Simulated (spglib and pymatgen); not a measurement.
Space group C2/c (No. 15); a = 10.579 Å, b = 7.268 Å, c = 8.492 Å, α = γ = 90.00°, β = 113.62°

```json
[
 {"atom": "Ba", "site": "4e", "symmetry": "2", "x": "0.0000", "y": "0.1009", "z": "0.2500"},
 {"atom": "H", "site": "8f", "symmetry": "1", "x": "0.4102", "y": "0.1841", "z": "0.0453"},
 {"atom": "H", "site": "8f", "symmetry": "1", "x": "0.0714", "y": "0.6860", "z": "0.1280"},
 {"atom": "Br", "site": "8f", "symmetry": "1", "x": "0.2840", "y": "0.0271", "z": "0.6511"},
 {"atom": "O", "site": "8f", "symmetry": "1", "x": "0.4907", "y": "0.2608", "z": "0.0573"}
]
```

### Question
List all atoms of the conventional cell.

### Answer
36 atoms, in fractional coordinates:

```csv
atom,x,y,z
Ba,0.0000,0.1009,0.2500
Ba,0.0000,0.8991,0.7500
Ba,0.5000,0.3991,0.7500
Ba,0.5000,0.6009,0.2500
H,0.0898,0.3159,0.9547
H,0.0898,0.6841,0.4547
H,0.4102,0.1841,0.0453
H,0.4102,0.8159,0.5453
H,0.5898,0.1841,0.4547
H,0.5898,0.8159,0.9547
H,0.9102,0.3159,0.5453
H,0.9102,0.6841,0.0453
H,0.0714,0.3140,0.6280
H,0.0714,0.6860,0.1280
H,0.4286,0.1860,0.3720
H,0.4286,0.8140,0.8720
H,0.5714,0.1860,0.1280
H,0.5714,0.8140,0.6280
H,0.9286,0.3140,0.8720
H,0.9286,0.6860,0.3720
Br,0.2160,0.4729,0.3489
Br,0.2160,0.5271,0.8489
Br,0.2840,0.0271,0.6511
Br,0.2840,0.9729,0.1511
Br,0.7160,0.0271,0.8489
Br,0.7160,0.9729,0.3489
Br,0.7840,0.4729,0.1511
Br,0.7840,0.5271,0.6511
O,0.0093,0.2392,0.9427
O,0.0093,0.7608,0.4427
O,0.4907,0.2608,0.0573
O,0.4907,0.7392,0.5573
O,0.5093,0.2608,0.4427
O,0.5093,0.7392,0.9427
O,0.9907,0.2392,0.5573
O,0.9907,0.7608,0.0573
```

Structure: Materials Project mp-696806, relaxed with DFT. (spglib and pymatgen; tolerance 0.01 Å.)
